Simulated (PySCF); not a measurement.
Gas-phase reaction: 2 CH₃CCl₃ + 3 CH = 3 C₂H₃Cl + CCl₃

Method: PySCF energies plus ideal-gas RRHO corrections (1 bar). † marks an energy on the PBE0/def2-TZVP geometry and frequencies; other levels use their own. 6-31G* has spherical d functions here. Open shells (unrestricted): CH (multiplicity 2, electronic degeneracy 4), CCl₃ (multiplicity 2); the rest are closed-shell singlets. Spin-orbit splitting is ignored; it lowers the true energy and changes the entropy of CH. B3LYP is the form with VWN-RPA correlation. The harmonic model lacks anharmonicity and excited electronic states, which grow with temperature; levels with a mode under 35 cm⁻¹ are left out. Internal rotation in CH₃CCl₃ is treated as a harmonic vibration of one conformer, which makes the entropy rough. Warning, spin contamination: CH (M06-2X/def2-TZVP†, PBE/def2-SVP, PBE/def2-TZVP†, PBE0/def2-QZVP†, PBE0/def2-SVP†, PBE0/def2-TZVP, r2SCAN/def2-TZVP†, LDA/def2-TZVP†, ωB97M-V/def2-TZVP†).

```tsv
level	ΔE electronic, kJ	ΔH°(298 K), kJ	ΔS°(298 K), J/K	ΔG°(1000 K), kJ
B3LYP/6-31G*	-1431	-1388	-95	-1276
M06-2X/def2-TZVP†	-1423	-1379	-95	-1267
PBE/def2-SVP	-1524	-1483	-97	-1370
PBE/def2-TZVP†	-1520	-1476	-95	-1364
PBE0/def2-QZVP†	-1469	-1425	-95	-1313
PBE0/def2-SVP†	-1469	-1426	-95	-1314
PBE0/def2-TZVP	-1467	-1423	-95	-1311
r2SCAN/def2-TZVP†	-1454	-1411	-95	-1299
LDA/def2-TZVP†	-1664	-1620	-95	-1508
ωB97M-V/def2-TZVP†	-1404	-1361	-95	-1248
```
ΔH° is lowest at LDA/def2-TZVP† and highest at ωB97M-V/def2-TZVP†. No reference value is set beside these.
